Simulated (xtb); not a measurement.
Al(Me)3(NH3) (C₃H₁₂AlN), SMILES [CH3][Al]([CH3])([CH3])<-[NH3] (connectivity only; charge and spin as stated), neutral, multiplicity 1. All values are semi-empirical tight-binding results from xtb (GFN2-xTB unless named), good for trends rather than for accurate numbers. Geometry optimised at GFN2-xTB. The isomer is the one that the SMILES or the coordinates give; other isomers of the formula were not compared. Other conformers were not sampled.

For metal compounds this method's bond lengths and energies can be far off.

Computed properties:
- point group as xtb finds it = C3
- orbital gap = 6.40 eV
- zero-point energy = 86.8 kcal/mol
- G − E(el) at 298.15 K (modified RRHO) = 64.4 kcal/mol
